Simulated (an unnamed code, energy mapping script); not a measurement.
# CsGdS2: exchange couplings from total energies, part 2 of 3

Aim: the exchange couplings of CsGdS2 from the energies of a few collinear orders, and the ordering temperature that they give.

PBE with U = 6 eV on Gd f, ortho-atomic projectors; plane waves, U on orthogonalised atomic orbitals unless named otherwise, collinear spin, no spin–orbit coupling.

So far. Step 4 (Run 1 (parallel; cell A, 8 atoms)): The run ends ferromagnetic.

## Step 5: Run 2 (compensated +−; cell A, 8 atoms)

This order reverses 4 of the 6 neighbours at 4.12 Å, 4 of the 6 neighbours at 7.13 Å and 0 of the 6 neighbours at 8.23 Å, counted for an average magnetic atom.

File input.yaml:

```yaml
crystal:
  lattice:
    - [-4.11724, 0.0, 0.0]
    - [0.0, 7.131268866, 0.0]
    - [2.05862, -1.188544811, -8.0136]
  atoms:
    - { symbol: Cs, position: [0.0, 0.0, 0.0] }
    - { symbol: Cs, position: [0.5, 0.5, 0.0] }
    - { symbol: Gd, position: [0.25, 0.75, 0.5], spin: 7.0 }
    - { symbol: Gd, position: [0.75, 0.25, 0.5], spin: -7.0 }
    - { symbol: S, position: [0.6496, 0.8832, 0.2992] }
    - { symbol: S, position: [0.1496, 0.3832, 0.2992] }
    - { symbol: S, position: [0.8504, 0.6168, 0.7008] }
    - { symbol: S, position: [0.3504, 0.1168, 0.7008] }
magnetization:
  spin_polarized: true
kpoints:
  mp_grid: { grid: [7, 4, 7] }
hamiltonian:
  xc: pbe
  hubbard:
    sites:
      - { species: Gd, l: f, u_eff: 6.0 }
      - { site: 2, l: f, u_eff: 6.0, starting_ns: [{ spin: up, occupation_matrix: gd2_major }, { spin: down, occupation_matrix: gd2_minor }] }
      - { site: 3, l: f, u_eff: 6.0, starting_ns: [{ spin: up, occupation_matrix: gd2_minor }, { spin: down, occupation_matrix: gd2_major }] }
    projectors: ortho-atomic
    occupation_matrices:
      gd2_major:
        matrix:
          - [0.999, 0.0, 0.0, 0.0, 0.0, 0.0, 0.0]
          - [0.0, 0.999, 0.0, 0.0, 0.0, 0.0, 0.0]
          - [0.0, 0.0, 0.999, 0.0, 0.0, 0.0, 0.0]
          - [0.0, 0.0, 0.0, 0.999, 0.0, 0.0, 0.0]
          - [0.0, 0.0, 0.0, 0.0, 0.999, 0.0, 0.0]
          - [0.0, 0.0, 0.0, 0.0, 0.0, 0.999, 0.0]
          - [0.0, 0.0, 0.0, 0.0, 0.0, 0.0, 0.999]
      gd2_minor:
        matrix:
          - [0.005, 0.0, 0.0, 0.0, 0.0, 0.0, 0.004]
          - [0.0, 0.003, 0.0, 0.0, -0.002, 0.0, 0.0]
          - [0.0, 0.0, 0.003, -0.002, 0.0, 0.0, 0.0]
          - [0.0, 0.0, -0.002, 0.008, 0.0, 0.0, 0.0]
          - [0.0, -0.002, 0.0, 0.0, 0.008, 0.0, 0.0]
          - [0.0, 0.0, 0.0, 0.0, 0.0, 0.003, 0.0]
          - [0.004, 0.0, 0.0, 0.0, 0.0, 0.0, 0.006]
scf:
  occupations: { method: fermi_dirac, width: 0.05 }
output:
  eigenvalues: true
  write_density: true
  write_potential: true
  elf: true
  volumetric_format: npy
```

Command:

```sh
$ dft run input.yaml --threads 4 --pin off --max-ram 8192MiB --backend cpu --events-out ev --progress --plain --runs-dir out
```

Numbers of over 12 decimals in the logs are rounded to 6 here.

What it wrote:

```text
[...]
Crystal: 8 atoms, lattice volume = 235.288 Å³
Basis set: ecut = 420 eV, 4559 PW (Γ)
Bands: 56, of which v1, the nominal top of the filled ones, is band 39 counted from 1 (38 counted from 0)
Symmetry: 4 space group operations
[...]
k-points: 60 of 196
[...]
Starting moments: Σ|m| = 14 μB on 2 of 8 sites
Starting magnetic order: antiferromagnet; a translation exchanges its spin sublattices: spin-degenerate at every k-point
[...]
SCF iter  12: F=-33628.238961 eV  HF=-33628.238961 eV  |F-HF|=1.37e-9  |Δ(HF+E_count)|=   1.46e-7  Δρ=1.19e-6 (↑1.19e-6 ↓1.19e-6)  dr2=1.90e-8  dr2_m=1.11e-10  M=0.000 μB ∫|m|=14.346 μB  ethr=1.28e-10  ⟨swp⟩=13.2  Hψ=16646  notcnv=0
SCF 1 converged in 12 iterations: F = -33628.238961 eV  dr2 = 1.90e-8
[...]
SCF converged after 12 iterations
Magnetization: 0.0000 μB (39.0000 up, 39.0000 down)
Absolute magnetization: 14.3463 μB (∫|ρ↑−ρ↓|, with the PAW one-centre terms)
[...]
Per-site moments (μB) at R_I (Å): [(9.911301549413952e-17, 1.392722), (-9.91150055575392e-17, 1.392722), (7.005446, 1.184088), (-7.005446, 1.184088), (-0.015275, 1.184088), (0.015275, 1.184088), (-0.015275, 1.184088), (0.015275, 1.184088)]
Free energy (F): -33628.238961 eV
[...]
Internal energy: -33628.238961 eV  (E = F + TS)
E sigma→0 (E₀):  -33628.238961 eV
Fermi energy:    7.791088 eV
[...]
--- Specified on-site occupations, and those of the state reported ---
  electrons in the specified blocks: 14.0580 specified, 14.0565 found
[...]
--- Band table (eV; the first three rows and the last of 120) ---
  k-point 0 ↑: bands = [... 35 lower, 6.1145, 6.6479, 6.7737, 6.7754, 9.1796, 9.9418, 10.1882, 10.2885, ... 13 higher]
  k-point 1 ↑: bands = [... 35 lower, 6.1620, 6.5210, 6.7504, 6.7522, 9.0846, 10.0115, 10.1991, 10.2776, ... 13 higher]
  k-point 2 ↑: bands = [... 35 lower, 6.2299, 6.2520, 6.6975, 6.6996, 8.9055, 10.1477, 10.2240, 10.2932, ... 13 higher]
  k-point 59 ↓: bands = [... 35 lower, 5.8215, 6.0298, 6.1310, 6.2302, 9.0073, 9.1950, 10.6001, 10.7537, ... 13 higher]
Occupation matrices written to <dir>
```

The job ended after 18 s (4 threads of Arm Neoverse V2, shared host; peak memory 1.6 GiB; 71 s of CPU time).

Spin moment in the sphere by atom:

```
atom  spin moment in the sphere (μB)
 Cs1                            0.00
 Cs2                            0.00
 Gd3                            7.01
 Gd4                           -7.01
  S5                           -0.02
  S6                            0.02
  S7                           -0.02
  S8                            0.02
```

The run ends antiferromagnetic, 0.16 meV a magnetic atom below the parallel order of its cell.

Spin density in the ab plane at fractional z = 0.000, with atoms of Cs within 0.2 Å of it.

Values in units of 1e-4 e/Å³, 24 rows by 14 columns, each cell a mean:
```
-0.6 -0.2  0.4  0.6  0.3  0.1  0.0 -0.1  0.0  0.1  0.5  0.6  0.2 -0.4
-1.7 -1.0  0.3  0.8  0.4  0.1 -0.1 -0.1  0.0  0.2  0.6  0.7 -0.2 -1.3
-2.3 -1.5 -0.1  0.4  0.2  0.0 -0.1 -0.2 -0.1  0.1  0.3  0.3 -0.6 -1.8
-1.5 -1.0 -0.2  0.1  0.1  0.0 -0.1 -0.1 -0.1  0.0  0.1  0.1 -0.5 -1.2
-0.4 -0.3 -0.1  0.0  0.0  0.0  0.0  0.0  0.0  0.0  0.0  0.0 -0.2 -0.3
-0.1  0.0  0.0  0.0  0.0  0.0  0.0  0.0  0.0  0.0  0.0  0.0  0.0 -0.1
 0.0  0.0  0.0  0.0 -0.1 -0.1 -0.3 -0.3 -0.2 -0.1  0.0  0.0  0.0  0.0
-0.1  0.0  0.0  0.1  0.0 -0.3 -0.8 -1.0 -0.6 -0.2  0.1  0.1  0.0 -0.1
-0.1 -0.1  0.1  0.3  0.2 -0.5 -1.8 -2.2 -1.3 -0.3  0.3  0.2  0.0 -0.1
-0.1 -0.1  0.2  0.5  0.6 -0.3 -1.8 -2.2 -1.2  0.0  0.6  0.4  0.1 -0.1
-0.1  0.0  0.2  0.5  0.7  0.2 -0.6 -0.8 -0.3  0.4  0.7  0.4  0.1  0.0
 0.0  0.0  0.0  0.1  0.2  0.1 -0.1 -0.1  0.0  0.1  0.2  0.1  0.0  0.0
 0.1  0.0 -0.2 -0.5 -0.6 -0.2  0.4  0.6  0.2 -0.4 -0.6 -0.4 -0.1  0.0
 0.1  0.0 -0.2 -0.6 -0.7  0.1  1.4  1.8  0.9 -0.2 -0.8 -0.5 -0.1  0.1
 0.1  0.1 -0.1 -0.3 -0.3  0.5  1.9  2.3  1.4  0.2 -0.4 -0.3  0.0  0.1
 0.1  0.1  0.0 -0.1  0.0  0.4  1.2  1.5  0.9  0.3 -0.1 -0.1  0.0  0.1
 0.0  0.0  0.0  0.0  0.0  0.1  0.4  0.4  0.3  0.1  0.0  0.0  0.0  0.0
 0.0  0.0  0.0  0.0  0.0  0.0  0.1  0.1  0.0  0.0  0.0  0.0  0.0  0.0
 0.3  0.2  0.1  0.0  0.0  0.0  0.0  0.0  0.0  0.0  0.0  0.0  0.1  0.2
 1.0  0.7  0.2  0.0 -0.1  0.0  0.1  0.1  0.0  0.0 -0.1  0.0  0.4  0.8
 2.2  1.4  0.2 -0.3 -0.2  0.0  0.1  0.1  0.1 -0.1 -0.3 -0.2  0.6  1.7
 2.2  1.4 -0.1 -0.6 -0.4 -0.1  0.1  0.1  0.0 -0.1 -0.5 -0.6  0.4  1.7
 0.8  0.4 -0.4 -0.7 -0.4 -0.1  0.1  0.1  0.0 -0.2 -0.6 -0.7 -0.1  0.6
 0.1  0.0 -0.1 -0.2 -0.1  0.0  0.0  0.0  0.0  0.0 -0.1 -0.2 -0.1  0.1
```
Columns run along a (4.1 Å), rows up along b (7.1 Å). Atoms in or near the plane, at fractional coordinates: Cs at (0.00, 0.00), Cs at (0.50, 0.50).

ELF in the ab plane at fractional z = 0.000, with atoms of Cs within 0.2 Å of it. It is the smooth field of the valence electrons, not physical close to the nuclei.

Ten even steps from '0' (0.01) to '9' (0.88), each cell a mean:
```
03998400169972
67997300149997
99985100027999
99862000003699
65310000000245
11000000000001
00001345420000
00015788873100
00259999998410
00489988999720
01699831589840
01699600279940
01699710389940
00589976899830
00269999998510
00037899985200
00002456531000
00000011100000
54200000000134
88641000002578
99984100016899
89997200038999
14998400159973
01898500169960
```
Columns run along a (4.1 Å), rows up along b (7.1 Å). Atoms in or near the plane, at fractional coordinates: Cs at (0.00, 0.00), Cs at (0.50, 0.50).

## Step 6: Run 3 (parallel; cell B, 12 atoms)

The parallel order again, as the reference for this cell.

File input.yaml:

```yaml
crystal:
  lattice:
    - [-6.17586, -3.565634433, 0.0]
    - [-6.17586, 3.565634433, 0.0]
    - [-2.05862, -1.188544811, -8.0136]
  atoms:
    - { symbol: Cs, position: [0.666666667, 0.666666667, 0.0] }
    - { symbol: Cs, position: [0.333333333, 0.333333333, 0.0] }
    - { symbol: Cs, position: [0.0, 0.0, 0.0] }
    - { symbol: Gd, position: [0.166666667, 0.666666667, 0.5], spin: 7.0 }
    - { symbol: Gd, position: [0.833333333, 0.333333333, 0.5], spin: 7.0 }
    - { symbol: Gd, position: [0.5, 0.0, 0.5], spin: 7.0 }
    - { symbol: S, position: [0.900266667, 0.666666667, 0.2992] }
    - { symbol: S, position: [0.566933333, 0.333333333, 0.2992] }
    - { symbol: S, position: [0.2336, 0.0, 0.2992] }
    - { symbol: S, position: [0.433066667, 0.666666667, 0.7008] }
    - { symbol: S, position: [0.099733333, 0.333333333, 0.7008] }
    - { symbol: S, position: [0.7664, 0.0, 0.7008] }
magnetization:
  spin_polarized: true
kpoints:
  mp_grid: { grid: [5, 5, 4] }
hamiltonian:
  xc: pbe
  hubbard:
    sites:
      - { species: Gd, l: f, u_eff: 6.0 }
      - { site: 3, l: f, u_eff: 6.0, starting_ns: [{ spin: up, occupation_matrix: gd2_major }, { spin: down, occupation_matrix: gd2_minor }] }
      - { site: 4, l: f, u_eff: 6.0, starting_ns: [{ spin: up, occupation_matrix: gd2_major }, { spin: down, occupation_matrix: gd2_minor }] }
      - { site: 5, l: f, u_eff: 6.0, starting_ns: [{ spin: up, occupation_matrix: gd2_major }, { spin: down, occupation_matrix: gd2_minor }] }
    projectors: ortho-atomic
    occupation_matrices:
      gd2_major:
        matrix:
          - [0.999, 0.0, 0.0, 0.0, 0.0, 0.0, 0.0]
          - [0.0, 0.999, 0.0, 0.0, 0.0, 0.0, 0.0]
          - [0.0, 0.0, 0.999, 0.0, 0.0, 0.0, 0.0]
          - [0.0, 0.0, 0.0, 0.999, 0.0, 0.0, 0.0]
          - [0.0, 0.0, 0.0, 0.0, 0.999, 0.0, 0.0]
          - [0.0, 0.0, 0.0, 0.0, 0.0, 0.999, 0.0]
          - [0.0, 0.0, 0.0, 0.0, 0.0, 0.0, 0.999]
      gd2_minor:
        matrix:
          - [0.005, 0.0, 0.0, 0.0, 0.0, 0.0, 0.004]
          - [0.0, 0.003, 0.0, 0.0, -0.002, 0.0, 0.0]
          - [0.0, 0.0, 0.003, -0.002, 0.0, 0.0, 0.0]
          - [0.0, 0.0, -0.002, 0.008, 0.0, 0.0, 0.0]
          - [0.0, -0.002, 0.0, 0.0, 0.008, 0.0, 0.0]
          - [0.0, 0.0, 0.0, 0.0, 0.0, 0.003, 0.0]
          - [0.004, 0.0, 0.0, 0.0, 0.0, 0.0, 0.006]
scf:
  occupations: { method: fermi_dirac, width: 0.05 }
output:
  eigenvalues: true
```

What it wrote:

```text
[...]
Crystal: 12 atoms, lattice volume = 352.933 Å³
Basis set: ecut = 420 eV, 6863 PW (Γ)
Bands: 83, of which v1, the nominal top of the filled ones, is band 59 counted from 1 (58 counted from 0)
Symmetry: 12 space group operations
[...]
k-points: 33 of 100
[...]
Starting moments: Σ|m| = 21 μB on 3 of 12 sites
[...]
k-point 0 ↑: bands = [... 55 lower, 4.8185, 5.1888, 5.1888, 5.3531, 5.3531, 5.4779, 5.4779, 5.6023, ... 20 higher]
  k-point 1 ↑: bands = [... 55 lower, 4.8151, 5.1968, 5.1968, 5.3815, 5.3815, 5.4605, 5.4605, 5.6154, ... 20 higher]
  k-point 2 ↑: bands = [... 55 lower, 4.8118, 5.2054, 5.2054, 5.4120, 5.4120, 5.4447, 5.4447, 5.6264, ... 20 higher]
  k-point 32 ↓: bands = [... 55 lower, 10.7903, 10.7964, 10.7969, 10.7996, 10.8075, 10.8327, 10.8382, 10.8547, ... 20 higher]
Occupation matrices written to <dir>
[key lines of the parts left out:]
SCF converged after 12 iterations
Magnetization: 21.0000 μB (69.0000 up, 48.0000 down)
Free energy (F): -50442.358280 eV
Fermi energy:    7.763575 eV
```

Elapsed: 35 s, on 4 threads; peak memory 2.1 GiB.

The run ends ferromagnetic. For each magnetic atom its energy differs from the parallel run of the first cell by -0.11 meV, an error that one common reference would have brought in.

## Step 7: Run 4 (uncompensated ++−; cell B, 12 atoms)

This order reverses 4 of the 6 neighbours at 4.12 Å, 0 of the 6 neighbours at 7.13 Å and 4 of the 6 neighbours at 8.23 Å, counted for an average magnetic atom.

input.yaml: that of step 6 with these lines changed.

```diff
@@ -11,3 +11,3 @@
     - { symbol: Gd, position: [0.833333333, 0.333333333, 0.5], spin: 7.0 }
-    - { symbol: Gd, position: [0.5, 0.0, 0.5], spin: 7.0 }
+    - { symbol: Gd, position: [0.5, 0.0, 0.5], spin: -7.0 }
     - { symbol: S, position: [0.900266667, 0.666666667, 0.2992] }
@@ -29,3 +29,3 @@
       - { site: 4, l: f, u_eff: 6.0, starting_ns: [{ spin: up, occupation_matrix: gd2_major }, { spin: down, occupation_matrix: gd2_minor }] }
-      - { site: 5, l: f, u_eff: 6.0, starting_ns: [{ spin: up, occupation_matrix: gd2_major }, { spin: down, occupation_matrix: gd2_minor }] }
+      - { site: 5, l: f, u_eff: 6.0, starting_ns: [{ spin: up, occupation_matrix: gd2_minor }, { spin: down, occupation_matrix: gd2_major }] }
     projectors: ortho-atomic
```

What it wrote:

```text
[...]
Crystal: 12 atoms, lattice volume = 352.933 Å³
Basis set: ecut = 420 eV, 6863 PW (Γ)
Bands: 83, of which v1, the nominal top of the filled ones, is band 59 counted from 1 (58 counted from 0)
Symmetry: 4 space group operations
[...]
k-points: 33 of 100
[...]
Starting moments: Σ|m| = 21 μB on 3 of 12 sites
[...]
k-point 0 ↑: bands = [... 55 lower, 5.5974, 5.6490, 5.9013, 5.9166, 6.6728, 6.7994, 6.7994, 9.8438, ... 20 higher]
  k-point 1 ↑: bands = [... 55 lower, 5.6112, 5.6625, 5.8823, 5.9294, 6.3275, 6.7365, 6.7365, 9.9966, ... 20 higher]
  k-point 2 ↑: bands = [... 55 lower, 5.6132, 5.6827, 5.8955, 5.9099, 5.9390, 6.6723, 6.6723, 10.1160, ... 20 higher]
  k-point 32 ↓: bands = [... 55 lower, 9.0638, 9.3681, 9.6778, 10.6211, 10.6701, 10.7388, 10.7560, 10.7916, ... 20 higher]
Occupation matrices written to <dir>
[key lines of the parts left out:]
SCF converged after 12 iterations
Magnetization: 7.0000 μB (62.0000 up, 55.0000 down)
Free energy (F): -50442.358711 eV
Fermi energy:    7.798670 eV
```

Run time: 35 s. Hardware: 4 threads; peak memory 2.1 GiB.

The run ends ferrimagnetic, 0.14 meV a magnetic atom below the parallel order of its cell.

## Step 8: Order 5: parallel, cell C of 12 atoms

A new cell needs its own zero of energy.

This run holds the same structure in another cell (a 7.131 → 4.117 Å, b 7.131 → 8.359 Å, c 8.359 → 10.893 Å, α 81.8 → 79.3°, β 73.5 → 79.1°, γ 60.0 → 75.7°).

File input.yaml:

```yaml
crystal:
  lattice:
    - [-4.11724, 0.0, 0.0]
    - [-2.05862, 1.188544811, 8.0136]
    - [-2.05862, 10.696903299, 0.0]
  atoms:
    - { symbol: Cs, position: [0.0, 0.0, 0.0] }
    - { symbol: Cs, position: [0.333333333, 0.0, 0.333333333] }
    - { symbol: Cs, position: [0.666666667, 0.0, 0.666666667] }
    - { symbol: Gd, position: [0.333333333, 0.5, 0.833333333], spin: 7.0 }
    - { symbol: Gd, position: [0.666666667, 0.5, 0.166666667], spin: 7.0 }
    - { symbol: Gd, position: [0.0, 0.5, 0.5], spin: 7.0 }
    - { symbol: S, position: [0.688533333, 0.7008, 0.922133333] }
    - { symbol: S, position: [0.021866667, 0.7008, 0.255466667] }
    - { symbol: S, position: [0.3552, 0.7008, 0.5888] }
    - { symbol: S, position: [0.978133333, 0.2992, 0.744533333] }
    - { symbol: S, position: [0.311466667, 0.2992, 0.077866667] }
    - { symbol: S, position: [0.6448, 0.2992, 0.4112] }
magnetization:
  spin_polarized: true
kpoints:
  mp_grid: { grid: [7, 7, 7] }
hamiltonian:
  xc: pbe
  hubbard:
    sites:
      - { species: Gd, l: f, u_eff: 6.0 }
      - { site: 3, l: f, u_eff: 6.0, starting_ns: [{ spin: up, occupation_matrix: gd2_major }, { spin: down, occupation_matrix: gd2_minor }] }
      - { site: 4, l: f, u_eff: 6.0, starting_ns: [{ spin: up, occupation_matrix: gd2_major }, { spin: down, occupation_matrix: gd2_minor }] }
      - { site: 5, l: f, u_eff: 6.0, starting_ns: [{ spin: up, occupation_matrix: gd2_major }, { spin: down, occupation_matrix: gd2_minor }] }
    projectors: ortho-atomic
    occupation_matrices:
      gd2_major:
        matrix:
          - [0.999, 0.0, 0.0, 0.0, 0.0, 0.0, 0.0]
          - [0.0, 0.999, 0.0, 0.0, 0.0, 0.0, 0.0]
          - [0.0, 0.0, 0.999, 0.0, 0.0, 0.0, 0.0]
          - [0.0, 0.0, 0.0, 0.999, 0.0, 0.0, 0.0]
          - [0.0, 0.0, 0.0, 0.0, 0.999, 0.0, 0.0]
          - [0.0, 0.0, 0.0, 0.0, 0.0, 0.999, 0.0]
          - [0.0, 0.0, 0.0, 0.0, 0.0, 0.0, 0.999]
      gd2_minor:
        matrix:
          - [0.005, 0.0, 0.0, 0.0, 0.0, 0.0, 0.004]
          - [0.0, 0.003, 0.0, 0.0, -0.002, 0.0, 0.0]
          - [0.0, 0.0, 0.003, -0.002, 0.0, 0.0, 0.0]
          - [0.0, 0.0, -0.002, 0.008, 0.0, 0.0, 0.0]
          - [0.0, -0.002, 0.0, 0.0, 0.008, 0.0, 0.0]
          - [0.0, 0.0, 0.0, 0.0, 0.0, 0.003, 0.0]
          - [0.004, 0.0, 0.0, 0.0, 0.0, 0.0, 0.006]
scf:
  occupations: { method: fermi_dirac, width: 0.05 }
output:
  eigenvalues: true
```

What it wrote:

```text
[...]
Crystal: 12 atoms, lattice volume = 352.933 Å³
Basis set: ecut = 420 eV, 6863 PW (Γ)
Bands: 83, of which v1, the nominal top of the filled ones, is band 59 counted from 1 (58 counted from 0)
Symmetry: 12 space group operations
[...]
k-points: 100 of 343
[...]
Starting moments: Σ|m| = 21 μB on 3 of 12 sites
[...]
k-point 0 ↑: bands = [... 55 lower, 4.9262, 5.3531, 5.3532, 5.4965, 5.4965, 5.5456, 5.5456, 6.1566, ... 20 higher]
  k-point 1 ↑: bands = [... 55 lower, 4.9730, 5.3483, 5.3617, 5.5076, 5.5236, 5.5311, 5.5465, 6.0093, ... 20 higher]
  k-point 2 ↑: bands = [... 55 lower, 5.0798, 5.3305, 5.3860, 5.5021, 5.5401, 5.5683, 5.5923, 5.8629, ... 20 higher]
  k-point 99 ↓: bands = [... 55 lower, 10.7979, 10.8000, 10.8000, 10.8104, 10.8104, 10.8491, 10.8491, 10.8586, ... 20 higher]
Occupation matrices written to <dir>
[key lines of the parts left out:]
SCF converged after 12 iterations
Magnetization: 21.0000 μB (69.0000 up, 48.0000 down)
Free energy (F): -50442.358069 eV
Fermi energy:    7.745085 eV
```

It took 2.2 min on 4 threads; peak memory 4.5 GiB; 8.4 min of CPU time.

The run ends ferromagnetic. For each magnetic atom its energy differs from the parallel run of the first cell by -0.04 meV, an error that one common reference would have brought in.

## Step 9: Uncompensated ++− start in cell C (12 atoms)

This order reverses 2.67 of the 6 neighbours at 4.12 Å, 4 of the 6 neighbours at 7.13 Å and 2.67 of the 6 neighbours at 8.23 Å, counted for an average magnetic atom.

input.yaml: that of step 8 with these lines changed.

```diff
@@ -11,3 +11,3 @@
     - { symbol: Gd, position: [0.666666667, 0.5, 0.166666667], spin: 7.0 }
-    - { symbol: Gd, position: [0.0, 0.5, 0.5], spin: 7.0 }
+    - { symbol: Gd, position: [0.0, 0.5, 0.5], spin: -7.0 }
     - { symbol: S, position: [0.688533333, 0.7008, 0.922133333] }
@@ -29,3 +29,3 @@
       - { site: 4, l: f, u_eff: 6.0, starting_ns: [{ spin: up, occupation_matrix: gd2_major }, { spin: down, occupation_matrix: gd2_minor }] }
-      - { site: 5, l: f, u_eff: 6.0, starting_ns: [{ spin: up, occupation_matrix: gd2_major }, { spin: down, occupation_matrix: gd2_minor }] }
+      - { site: 5, l: f, u_eff: 6.0, starting_ns: [{ spin: up, occupation_matrix: gd2_minor }, { spin: down, occupation_matrix: gd2_major }] }
     projectors: ortho-atomic
```

What it wrote:

```text
[...]
Crystal: 12 atoms, lattice volume = 352.933 Å³
Basis set: ecut = 420 eV, 6863 PW (Γ)
Bands: 83, of which v1, the nominal top of the filled ones, is band 59 counted from 1 (58 counted from 0)
Symmetry: 4 space group operations
[...]
k-points: 100 of 343
[...]
Starting moments: Σ|m| = 21 μB on 3 of 12 sites
[...]
k-point 0 ↑: bands = [... 55 lower, 6.1302, 6.1603, 6.1832, 6.2285, 6.6751, 6.8002, 6.8024, 9.1686, ... 20 higher]
  k-point 1 ↑: bands = [... 55 lower, 6.0045, 6.1559, 6.2677, 6.2805, 6.6457, 6.7061, 6.7769, 9.1509, ... 20 higher]
  k-point 2 ↑: bands = [... 55 lower, 5.8629, 6.1328, 6.3679, 6.3712, 6.4175, 6.6183, 6.7072, 9.1209, ... 20 higher]
  k-point 99 ↓: bands = [... 55 lower, 9.0363, 9.0723, 10.3812, 10.5190, 10.7627, 10.7804, 10.8004, 10.8078, ... 20 higher]
Occupation matrices written to <dir>
[key lines of the parts left out:]
SCF converged after 12 iterations
Magnetization: 7.0000 μB (62.0000 up, 55.0000 down)
Free energy (F): -50442.358445 eV
Fermi energy:    7.775054 eV
```

The job ended after 2.3 min (4 threads; peak memory 4.6 GiB).

The run ends ferrimagnetic, 0.13 meV a magnetic atom below the parallel order of its cell.

[end of part 2 of 3]

[Logs and program files are shortened in this print: banners, set-up blocks, solver, clock and traceback lines can be left out without a mark of their own.]

[Logs are printed without paths, hosts, clocks, repeated set-up lines and the standing remarks that a program may print on its own settings, such as how far it seeks lower states.]

[Hosts, paths, dates, database ids (printed as entryN), source tags and the programs' standing remarks are cut or masked in the printed files.]

[Where a cell is said to come from a database of computed structures, the database is the Materials Project.]
